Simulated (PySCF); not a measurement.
Al(Cl)(H)(SH) (AlClH2S), SMILES [SH][AlH][Cl]. Heavy atoms are numbered as in [AlH:1]([Cl:2])[SH:4]. Hydrogens are named by the atom that carries them.

The structure is a stationary point at PBE0-D3(BJ)/def2-TZVP. Other conformers were not sampled.

Method: CAM-B3LYP/def2-TZVPD in PySCF.

Mulliken values depend strongly on the basis, most of all with diffuse functions as here. Atomic charges (e), one atom of each kind:

```
atom       Mulliken   IAO
---------  --------  ----
Al1 (AlH)      0.37  0.81
Cl2           -0.19   [?]
H on Al1      -0.07   [?]
S4 (SH)       -0.27   [?]
H on S4        0.16  0.11
```

Some entries are withheld; supply them. (An estimate is asked for; the answer gives what the named calculation found.)


- Cl2, IAO: -0.36
- H on Al1, IAO: -0.20
- S4 (SH), IAO: -0.36
